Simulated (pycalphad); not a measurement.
Source of the numbers: pycalphad with the COST 507 light-alloy database (1999); pressure 1 atm. The data set is of 1999 and partly superseded. Kinetics are ignored, which matters at the lower temperatures.

How does the equilibrium phase assembly of Al-0.24Ti (at.%) change on cooling from 1577 °C to 227 °C?


```csv
T (°C),phases above,phases below
774.0,liquid,AL3M_D022 + liquid
664.9,AL3M_D022 + liquid,fcc + liquid
661.8,fcc + liquid,fcc
485.9,fcc,AL3M_D022 + fcc
```
Changes were sought between steps of 50 K, so a narrower field can be missed.

Database names, with the compositions (at.%) that they take in these runs: AL3M_D022: Al 75 Ti 25.
